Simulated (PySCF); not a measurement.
Gas-phase reaction: SeO₂ + 3 F₂ → SeF₆ + O₂

Method: PySCF energies (xtb for GFN2) plus ideal-gas RRHO corrections (1 bar). † marks an energy on the PBE0/def2-TZVP geometry and frequencies; other levels use their own. CCSD(T) freezes the core. 6-31G* has spherical d functions here. Open shells (unrestricted): O₂ (multiplicity 3); the rest are closed-shell singlets. GFN2 has no spin-polarisation term. B3LYP is the form with VWN-RPA correlation. Se: all electrons, no relativistic terms. CCSD(T) isn't extrapolated to the basis-set limit. The harmonic model lacks anharmonicity and excited electronic states, which grow with temperature; levels with a mode under 35 cm⁻¹ are left out. Warning, large T1 diagnostic: SeO₂ (CCSD(T)/def2-SVP†).

```csv
level,"ΔE electronic, kJ","ΔH°(298 K), kJ","ΔS°(298 K), J/K","ΔG°(1400 K), kJ"
B3LYP/6-31G*,-1021,-1008,-344,-547
B3LYP/def2-TZVP†,-1035,-1021,-349,-552
CCSD(T)/def2-SVP†,-1008,-994,-349,-525
GFN2-xTB,-612,-601,-320,-176
HF/def2-TZVP†,-1281,-1268,-349,-798
M06-2X/def2-TZVP†,-1180,-1167,-349,-697
PBE/def2-SVP,-1019,-1006,-345,-542
PBE/def2-TZVP†,-1006,-993,-349,-523
PBE0/def2-QZVP†,-1117,-1104,-349,-634
LDA/def2-TZVP†,-1138,-1125,-349,-655
ωB97M-V/def2-TZVP†,-1103,-1090,-349,-620
```
ΔH° is lowest at HF/def2-TZVP† and highest at GFN2-xTB. No reference value is set beside these.
